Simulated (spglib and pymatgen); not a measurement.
NdMg2 in Fd-3m

Space group Fd-3m, origin choice 1 (No. 227); a = b = c = 8.665 Å, α = β = γ = 90.00°

| atom | site | symmetry | x | y | z |
|---|---|---|---|---|---|
| Nd | 8b | -43m | 0.5000 | 0.5000 | 0.5000 |
| Mg | 16c | .-3m | 0.1250 | 0.1250 | 0.1250 |

Do the factor-group analysis of the Γ-point phonons.

Point group m-3m, 6 atoms in the primitive cell, 18 modes. Γ = T2g + A2u + Eu + 3T1u + T2u. Acoustic: T1u. IR active: 2T1u. Raman active: T2g. Silent: A2u + Eu + T2u. (Labels as in phonopy's character tables, standard setting.)

Coordinates from mp-2389 of the Materials Project (computed, not measured). (spglib and pymatgen; tolerance 0.01 Å.)
